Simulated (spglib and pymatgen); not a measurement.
Film: Gd2CCl, R-3m, hexagonal axes (No. 166), a = b = 3.6971 Å, c = 20.5732 Å, α = β = 90.00°, γ = 120.00°.

Substrate: Si, Fd-3m, origin choice 1 (No. 227), a = b = c = 5.4437 Å, α = β = γ = 90.00°; face (110).

Q: How well do low-index faces of Gd2CCl match Si (110)? Give a small common cell within about 3 % in length and 1 % in angle.

A: This is not unique; one that fits is lattice matching after Zur and McGill, cells up to 250 Å², about 3 % in length and 1 % in angle, strain as put on the film; geometry alone, chemistry at the interface ignored.

```tsv
film face	film meshes	substrate meshes	area (Å²)	side 1 (Å)	side 2 (Å)	angle (°)	strain 1 (%)	strain 2 (%)
(001)	18	10	209.5	13.33	15.87	82.0	+0.0	-1.5
(100)	none	–	–	–	–	–	–	–
(110)	none	–	–	–	–	–	–	–
(012)	none	–	–	–	–	–	–	–
```

Si: Structure: Materials Project mp-149, relaxed with DFT.

Structure: Materials Project mp-28638, relaxed with DFT. (spglib and pymatgen; tolerance 0.01 Å.)
